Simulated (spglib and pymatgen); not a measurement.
Space group P2₁/c (No. 14); a = 7.6007 Å, b = 5.6810 Å, c = 7.8506 Å, α = γ = 90.00°, β = 112.93°

```csv
atom,site,symmetry,x,y,z
Pb,4e,1,0.0886,0.7544,0.1171
Pb,4e,1,0.3877,0.2417,0.3539
O,4e,1,0.6313,0.1269,0.2349
O,4e,1,0.1905,0.0912,0.0504
O,4e,1,0.0663,0.9325,0.3596
```

**Question.** Do the factor-group analysis of the Γ-point phonons.

**Answer.** Point group 2/m, 20 atoms in the primitive cell, 60 modes. Γ = 15Ag + 15Bg + 15Au + 15Bu. Acoustic: Au + 2Bu. IR active: 14Au + 13Bu. Raman active: 15Ag + 15Bg. Silent: none. (Labels as in phonopy's character tables, standard setting.)

**Question.** Can this crystal be polar, piezoelectric or chiral, and how many independent tensor components has it?

**Answer.** 
* **Point group**: 2/m
* **Centre of inversion**: yes
* **Chiral (Sohncke) group**: no
* **Spontaneous polarisation**: forbidden
* **Dielectric tensor**: 4 independent; non-zero ε11, ε22, ε33, ε13
* **Piezoelectric tensor**: all zero
* **Elastic tensor**: 13 independent; non-zero C11, C12, C13, C15, C22, C23, C25, C33, C35, C44, C46, C55, C66

(Cartesian frame: b along y, a along x; Voigt indices.)

Coordinates from mp-20078 of the Materials Project (computed, not measured). Analysis: spglib and pymatgen, 0.01 Å.
